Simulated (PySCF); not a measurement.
Gas-phase reaction: Ge2H6 + 4 HF = 2 GeF2 + 5 H2

Energies from PySCF, thermal terms from the rigid-rotor harmonic-oscillator model, ideal gas at 1 bar. † marks an energy on the PBE0/def2-TZVP geometry and frequencies. CCSD(T) freezes the core. All species are closed-shell singlets. Ge: all electrons, no relativistic terms. CCSD(T) isn't extrapolated to the basis-set limit; its ΔH°(298 K) is -94.5 kJ in def2-SVP and -75.6 kJ in def2-TZVPP. The harmonic model lacks anharmonicity and excited electronic states, which grow with temperature; levels with a mode under 35 cm⁻¹ are left out. Internal rotation in Ge2H6 is treated as a harmonic vibration of one conformer, which makes the entropy rough.

ΔH° and ΔS° at 298 K: CCSD(T)/def2-SVP† -94 kJ, 200 J/K; CCSD(T)/def2-TZVPP† -76 kJ, 200 J/K; HF/def2-TZVP† -111 kJ, 200 J/K; PBE0/def2-QZVP† -75 kJ, 200 J/K.

### Question
With the heat capacities included, give log10 K (1 bar) at 500, 1000, 1200, 1400, 2000 K from CCSD(T)/def2-SVP†, CCSD(T)/def2-TZVPP†, HF/def2-TZVP†, PBE0/def2-QZVP†.

### Answer
| T (K) | CCSD(T)/def2-SVP† | CCSD(T)/def2-TZVPP† | HF/def2-TZVP† | PBE0/def2-QZVP† |
|---|---|---|---|---|
| 500 | 20.5 | 18.5 | 22.3 | 18.5 |
| 1000 | 16.0 | 15.0 | 16.9 | 15.0 |
| 1200 | 15.3 | 14.5 | 16.0 | 14.4 |
| 1400 | 14.7 | 14.0 | 15.4 | 14.0 |
| 2000 | 13.7 | 13.2 | 14.1 | 13.2 |
